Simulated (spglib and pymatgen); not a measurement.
## K in P6₃/mmc

Space group P6₃/mmc (No. 194); a = b = 4.762 Å, c = 7.830 Å, α = β = 90.00°, γ = 120.00°

```
atom  site  symmetry       x       y       z
----  ----  --------  ------  ------  ------
K       2c      -6m2  0.3333  0.6667  0.2500
```

Problem. List all atoms of the conventional cell.

Solution. 2 atoms, in fractional coordinates:

```csv
atom,x,y,z
K,0.3333,0.6667,0.2500
K,0.6667,0.3333,0.7500
```

Structure: Materials Project mp-1184755, relaxed with DFT. Worked out with spglib and pymatgen to 0.01 Å.
